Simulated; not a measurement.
The group X on HS-X is varied. Isolated molecules, 0 K electronic values unless said otherwise. One relaxed conformer stands for each flexible species; it need not be the lowest. Strings in code marks are SMILES.

Quantity: electronic energy of isomers of C2H4O2S relative to `COC(=O)S` (C–O–C–S torsion 180°, O–C–S–H torsion 0°), in eV.

Case: `CC(=O)OS` (O–C–O–S torsion -1°, C–O–S–H torsion 1°). Geometry of `CC(=O)OS` (neutral, multiplicity 1, Å):

```xyz
9

C     -1.3716    -0.0592     0.1237
C      0.1111     0.1836     0.1499
O      0.6646     1.0922     0.7101
O      0.7604    -0.7588    -0.5776
S      2.4518    -0.6512    -0.7397
H     -1.5990    -1.1205     0.0551
H     -1.8185     0.3764     1.0138
H     -1.7882     0.4379    -0.7548
H      2.5857     0.4593     0.0156
```

Q: Predict the electronic energy of isomers of C2H4O2S relative to `COC(=O)S` (C–O–C–S torsion 180°, O–C–S–H torsion 0°) from frozen-core CCSD(T)/cc-pVTZ // B3LYP-D3(BJ)/def2-TZVP.

A: 0.55 eV.
